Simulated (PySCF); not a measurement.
Gas-phase reaction: 2 GaH(CH3)2 + 2 C3H7 (n-propyl) = 2 Ga(CH3)3 + C4H10 (n-butane)

Energies from PySCF, thermal terms from the rigid-rotor harmonic-oscillator model, ideal gas at 1 bar. S°(298 K) at PBE0/def2-TZVP differs from the NASA 1993 table for C4H10 (n-butane) (-9 J/mol/K); whether the harmonic model or the table's entry is off was not settled. † marks an energy on the PBE0/def2-TZVP geometry and frequencies; other levels use their own. 6-31G* has spherical d functions here. Open shells (unrestricted): C3H7 (n-propyl) (multiplicity 2); the rest are closed-shell singlets. Ga: all electrons, no relativistic terms. No R ln 2 is added for the mirror-image form of C3H7 (n-propyl). Methyl groups turn as free rotors in GaH(CH3)2, Ga(CH3)3. GaH(CH3)2: computed as isolated molecules; such fragments, hydroxides, amides, oligomers or adducts are transient or little studied in the gas. The harmonic model lacks anharmonicity and excited electronic states, which grow with temperature; levels with a mode under 35 cm⁻¹ are left out. Internal rotation in C3H7 (n-propyl), C4H10 (n-butane) is treated as a harmonic vibration of one conformer, which makes the entropy rough.

ΔH° and ΔS° at 298 K: HF/6-31G* -282 kJ, -199 J/K; PBE0/def2-SVP† -407 kJ, -203 J/K; PBE0/def2-TZVP -407 kJ, -203 J/K; r2SCAN/def2-TZVP† -391 kJ, -203 J/K; ωB97M-V/def2-TZVP† -429 kJ, -203 J/K.

Question: With the heat capacities included, give log10 K (1 bar) at 500, 800, 1200, 1400, 2500 K from HF/6-31G*, PBE0/def2-SVP†, PBE0/def2-TZVP, r2SCAN/def2-TZVP†, ωB97M-V/def2-TZVP†.

Answer: 
```tsv
T (K)	HF/6-31G*	PBE0/def2-SVP†	PBE0/def2-TZVP	r2SCAN/def2-TZVP†	ωB97M-V/def2-TZVP†
500	19.0	31.9	31.9	30.1	34.2
800	7.8	15.8	15.8	14.7	17.3
1200	1.6	6.8	6.8	6.1	7.8
1400	-0.2	4.3	4.3	3.7	5.1
2500	-4.9	-2.5	-2.5	-2.8	-2.0
```
